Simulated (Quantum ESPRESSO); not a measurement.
```yaml
crystal:
  lattice:
    - [2.13692, 1.23375, 7.84468]
    - [-2.13692, 1.23375, 7.84468]
    - [0.00000, -2.46750, 7.84468]
  atoms:
    - { symbol: Li, position: [0.42983, 0.42983, 0.42983] }
    - { symbol: Li, position: [0.57017, 0.57017, 0.57017] }
    - { symbol: Li, position: [0.13798, 0.13798, 0.13798] }
    - { symbol: Li, position: [0.86202, 0.86202, 0.86202] }
    - { symbol: Sr, position: [0.00000, 0.00000, 0.00000] }
    - { symbol: P, position: [0.75453, 0.75453, 0.75453] }
    - { symbol: P, position: [0.24547, 0.24547, 0.24547] }
```
Geometry: a computed entry of the Materials Project; it was not checked against measured cells. It is Sr(Li2P)2 in R-3m; whether this form has been observed was not checked. Stability against distortions was not tested.

A lattice sum over point charges, one formal value an element (Sr +2, Li +1, P -3), with no Sternheimer factor, costs far less than a self-consistent run. Taken along the main axis of each site's self-consistent tensor, it gives:

```json
[
 {"site": "Li1 (atoms 1, 2)", "V along that axis, point charges (a.u.)": "0.068"},
 {"site": "Sr (atom 5)", "V along that axis, point charges (a.u.)": "-0.005"},
 {"site": "P (atoms 6, 7)", "V along that axis, point charges (a.u.)": "-0.006"}
]
```

Problem. How do the values of the PAW reconstruction of the field gradient on a scalar-relativistic PBE ground state (a modified build of Quantum ESPRESSO, JTH datasets) compare?

Solution. 
```json
[
 {"site": "Li1", "Vzz, PAW (a.u.)": "0.035", "PAW over point charges": "0.5"},
 {"site": "Sr", "Vzz, PAW (a.u.)": "-0.233", "PAW over point charges": "49"},
 {"site": "P", "Vzz, PAW (a.u.)": "0.139", "PAW over point charges": "-24"}
]
```
Along that axis the sign differs on P.  Cores are frozen. Against all-electron runs on small test molecules, this scheme's |Vzz| missed by +6 % on Li. Sr, P had no test against all-electron runs.
